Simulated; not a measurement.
Input (wB97X/def2-TZVPD):

Input for the program:
```yaml
crystal:
  periodic: [false, false, false]
  atoms:
    - {symbol: Br, position_ang: [1.98492860, -0.83374852, 0.81234261]}
    - {symbol: Ge, position_ang: [0.00000000, -0.00000000, -0.00000000]}
    - {symbol: Br, position_ang: [-1.09755143, -1.64390063, -1.17811301]}
    - {symbol: Br, position_ang: [-1.31595339, 0.69428210, 1.75533978]}
    - {symbol: Br, position_ang: [0.42857621, 1.78336705, -1.38956938]}
basis:
  gaussian:
    orbitals: def2-TZVPD
hamiltonian:
  xc: {name: wB97X}
total_charge: -1
magnetization: {spin_polarized: true, initial_magnetization: 1}
```

End of the output:

```
integrals: 0.75 GiB planned
1806 factors; integrals over basis functions are off by at most 3.0e-4 eV
integrals: 0.94 GiB planned
353 factors; integrals over basis functions are off by at most 4.4e-5 eV
mean field: 6.85 GiB planned
mean field evaluation 1: about -336711.8411 eV, gradient 2.4e1 eV
mean field evaluation 2: about -336711.8068 eV, gradient 2.7e1 eV
mean field evaluation 4: about -336714.1278 eV, gradient 6.4e-1 eV
mean field evaluation 8: about -336714.1854 eV, gradient 1.1e-1 eV
mean field evaluation 16: about -336714.1856 eV, gradient 2.5e-4 eV
mean field -336714.18556933 eV, -12374.0180866007 hartree, gradient 5.2e-5 eV, S^2 0.756904; 0 other end points of the search recorded, 0 dependent functions left out
reference -336714.18554682 eV, -12374.0180857734 hartree; 87, 86 occupied and 195, 196 virtual orbitals, 1806 factors
Total energy: -336714.18554682 eV, -12374.0180857734 hartree
```

This state (charge -1, doublet) is run at the relaxed geometry of the species with charge 0 and multiplicity 1.
